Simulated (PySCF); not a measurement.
C2H8O2Si, SMILES CCO[SiH2]O.

Coordinates come from a r2SCAN-D4/def2-SVP optimisation. Other conformers were not sampled.

All values below come from TDDFT-PBE/def2-SVPD (PySCF).

Vertical excitations. Isolated molecule, no solvent.

Computed UV-visible absorptions:
```csv
state,energy (eV),λ (nm),f,main pairs
S1,6.24,199,0.024,HOMO→LUMO 98 %
S2,6.68,186,0.008,HOMO−1→LUMO 99 %
S3,6.88,180,0.006,HOMO→LUMO+1 97 %
S4,7.09,175,0.009,HOMO−2→LUMO 98 %
S5,7.23,171,0.004,HOMO→LUMO+2 97 %
S6,7.41,167,0.023,HOMO−1→LUMO+1 94 %
S7,7.50,165,0.012,HOMO→LUMO+3 93 %
S8,7.75,160,0.023,"HOMO→LUMO+4 59 %, HOMO−1→LUMO+2 25 %, HOMO−2→LUMO+1 15 %"
S9,7.77,159,0.019,"HOMO−2→LUMO+1 37 %, HOMO→LUMO+4 37 %, HOMO−1→LUMO+2 22 %"
S10,7.79,159,0.005,"HOMO−1→LUMO+2 48 %, HOMO−2→LUMO+1 40 %"
T1,6.04,205,0,HOMO→LUMO 100 %
T2,6.55,189,0,HOMO−1→LUMO 99 %
T3,6.68,186,0,HOMO→LUMO+1 98 %
T4,6.81,182,0,HOMO−2→LUMO 99 %
```
Triplets are in the Tamm–Dancoff approximation, which puts them higher than full response would, so one can lie above its singlet here.
